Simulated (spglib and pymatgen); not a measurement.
Cr7Se8 structure problem

The cell below is in an arbitrary setting: basis, origin, orientation and order of atoms are not standard.

```yaml
crystal:
  lattice:
    - [6.14168, 0.00000, 6.47775]
    - [0.09496, 3.76054, 6.47775]
    - [0.00000, -7.52109, 0.00000]
  atoms:
    - { symbol: Cr, position: [0.97076, 0.81750, 0.47146] }
    - { symbol: Cr, position: [0.49423, 0.80492, 0.21517] }
    - { symbol: Cr, position: [0.97076, 0.81750, 0.97146] }
    - { symbol: Cr, position: [0.47076, 0.31750, 0.24023] }
    - { symbol: Cr, position: [0.97076, 0.31750, 0.47146] }
    - { symbol: Cr, position: [0.44729, 0.83008, 0.72775] }
    - { symbol: Cr, position: [0.47076, 0.31750, 0.70269] }
    - { symbol: Se, position: [0.23134, 0.22564, 0.18168] }
    - { symbol: Se, position: [0.73277, 0.89148, 0.25845] }
    - { symbol: Se, position: [0.23063, 0.72562, 0.17552] }
    - { symbol: Se, position: [0.20875, 0.74352, 0.68447] }
    - { symbol: Se, position: [0.71089, 0.90938, 0.76740] }
    - { symbol: Se, position: [0.71018, 0.40936, 0.76124] }
    - { symbol: Se, position: [0.71018, 0.40936, 0.27354] }
    - { symbol: Se, position: [0.23134, 0.22564, 0.66938] }
```

Reduce this cell to its standard setting and name the space group.

Monoclinic, point group 2/m, Pearson symbol mS30; the primitive cell holds 15 atoms. Sites, in one of the equivalent choices of origin:

Space group C2/m (No. 12); a = 12.093 Å, b = 7.521 Å, c = 8.797 Å, α = γ = 90.00°, β = 132.58°

| atom | site | symmetry | x | y | z |
|---|---|---|---|---|---|
| Cr | 2b | 2/m | 0.0000 | 0.5000 | 0.0000 |
| Cr | 4f | -1 | 0.2500 | 0.2500 | 0.5000 |
| Cr | 4h | 2 | 0.5000 | 0.2688 | 0.5000 |
| Cr | 4i | m | 0.2672 | 0.5000 | 0.0109 |
| Se | 4i | m | 0.0490 | 0.0000 | 0.3360 |
| Se | 4i | m | 0.0361 | 0.5000 | 0.3320 |
| Se | 8j | 1 | 0.2147 | 0.2561 | 0.1687 |

The structure is the DFT-relaxed one (GGA, GGA+U or r2SCAN) of Materials Project entry mp-696673. Worked out with spglib and pymatgen to 0.01 Å.
